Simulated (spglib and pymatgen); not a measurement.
## Rb: one structure

This cell was written in a non-standard basis with a shifted origin.

```
Rb
1.0
   11.27179     6.19454    -2.04178
   -2.87960     3.76123     1.82196
   -8.94265    -9.38107     5.23233
Rb
3
Direct
  0.99808   0.38347   0.70332
  0.10859   0.93872   0.48094
  0.88757   0.82821   0.92569
```

Problem. Reduce this cell to its standard setting and name the space group.

Solution. Trigonal, point group -3m, Pearson symbol hR3; the primitive cell holds 3 atoms. Sites, in one of the equivalent choices of origin:

Space group R-3m, hexagonal axes (No. 166); a = b = 5.075 Å, c = 38.067 Å, α = β = 90.00°, γ = 120.00°

```csv
atom,site,symmetry,x,y,z
Rb,3a,-3m,0.0000,0.0000,0.0000
Rb,6c,3m,0.0000,0.0000,0.2224
```

Coordinates from mp-867126 of the Materials Project (computed, not measured). By spglib and pymatgen, symprec 0.01 Å.
